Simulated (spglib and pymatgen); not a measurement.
## NaLaTiO$_{4}$: one structure

An unreduced description of a crystal follows.

```cif
data_La2Na2O8Ti2
_chemical_formula_sum 'La2 Na2 O8 Ti2'
_space_group_name_H-M_alt 'P 1'
_space_group_IT_number 1
_cell_length_a 13.74285
_cell_length_b 3.78824
_cell_length_c 5.35738
_cell_angle_alpha 45.000
_cell_angle_beta 78.760
_cell_angle_gamma 90.000
loop_
_space_group_symop_operation_xyz
  'x, y, z'
loop_
_atom_site_label
_atom_site_type_symbol
_atom_site_fract_x
_atom_site_fract_y
_atom_site_fract_z
_atom_site_occupancy
La1 La 0.31978 0.73175 0.50968 1
La2 La 0.10140 0.51337 0.22806 1
Na1 Na 0.62728 0.03925 0.20218 1
Na2 Na 0.79390 0.20587 0.53556 1
O1 O 0.80247 0.21444 0.02699 1
O2 O 0.97192 0.88389 0.35754 1
O3 O 0.27989 0.69186 0.04957 1
O4 O 0.61871 0.03068 0.71075 1
O5 O 0.44926 0.36123 0.88020 1
O6 O 0.14129 0.55326 0.68817 1
O7 O 0.97192 0.88389 0.85754 1
O8 O 0.44926 0.36123 0.38020 1
Ti1 Ti 0.93563 0.34760 0.89383 1
Ti2 Ti 0.48555 0.89752 0.84391 1
```

Q: Reduce this cell to its standard setting and name the space group.

A: Tetragonal, point group 4/mmm, Pearson symbol tP14; the primitive cell holds 14 atoms. Sites, in one of the equivalent choices of origin:

Space group P4/nmm, origin choice 1 (No. 129); a = 3.7882 Å, b = 3.7882 Å, c = 13.2104 Å, α = 90.00°, β = 90.00°, γ = 90.00°

```csv
atom,site,symmetry,x,y,z
Na,2c,4mm,0.0000,0.5000,0.4167
La,2c,4mm,0.0000,0.5000,0.1092
Ti,2c,4mm,0.5000,0.0000,0.2750
O,2c,4mm,0.5000,0.0000,0.0693
O,2c,4mm,0.5000,0.0000,0.4081
O,4f,2mm.,0.0000,0.0000,0.2387
```

Structure: Materials Project mp-6514, relaxed with DFT. Analysis: spglib and pymatgen, 0.01 Å.
